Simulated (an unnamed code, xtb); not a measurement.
One start relaxed at several levels (xtb for GFN2-xTB, else the unnamed code in def2-TZVP; the unnamed code runs unrestricted): AlH2(NMe3), start shape: pyramidal, angles summing to 284°.

```xyz
16

Al     0.4763    -0.4647     2.0414
H      1.3668    -1.7228     1.6067
H     -0.8702    -1.3196     2.2233
C     -0.0061    -1.0606    -0.8091
N      0.0263     0.1326     0.0168
C      1.0667     1.0420    -0.4286
C     -1.2638     0.7983    -0.0142
H     -0.2903    -0.8359    -1.8428
H     -0.7239    -1.7620    -0.3826
H      0.9787    -1.5305    -0.8037
H      1.1041     1.8922     0.2520
H      0.8882     1.3996    -1.4487
H      2.0310     0.5333    -0.3901
H     -1.5141     1.1514    -1.0214
H     -2.0294     0.1042     0.3279
H     -1.2405     1.6427     0.6732
```
Charge 0, spin multiplicity 2.

Bonds are judged by distance (1.2 times the sum of covalent radii, 1.32 for bridging hydrogen, 1.5 where pieces are held stiffly; atoms across a flat four-ring of two O, N, S or halogen bridges, and doubly bridged s-block atoms, are not joined).

The multiplicity alone is fixed; the levels may sit in different spatial states.

| level | first stationary point | lowering from it (kcal/mol) | final structure | point group | Al–N bonds (Å) | C–N bonds (Å) | Al–H bonds (Å) | lowest mode (cm⁻¹) | rough cost (core-s, shared machine) |
|---|---|---|---|---|---|---|---|---|---|
| GFN2-xTB | minimum | 0.0 | same bonds, pyramidal, angles summing to 287° | Cs | 2.153 | 1.452 to 1.453 | 1.604 | 138 | - |
| PBE | minimum | 0.0 | same bonds, pyramidal, angles summing to 313° | Cs | 2.108 | 1.481 to 1.482 | 1.623 | 158 | 1000 |
| B3LYP (VWN5) | minimum | 0.0 | same bonds, pyramidal, angles summing to 313° | Cs | … | … | … | … | 1000 |

Problem. Estimate the withheld B3LYP (VWN5) entries.

Solution. 
- B3LYP (VWN5), Al–N bonds (Å): 2.111
- B3LYP (VWN5), C–N bonds (Å): 1.479 to 1.481
- B3LYP (VWN5), Al–H bonds (Å): 1.608
- B3LYP (VWN5), lowest mode (cm⁻¹): 157

GFN2-xTB: This xTB method has no spin polarisation; the multiplicity only sets the occupations.
PBE, B3LYP (VWN5): At the end point <S²> = 0.75.
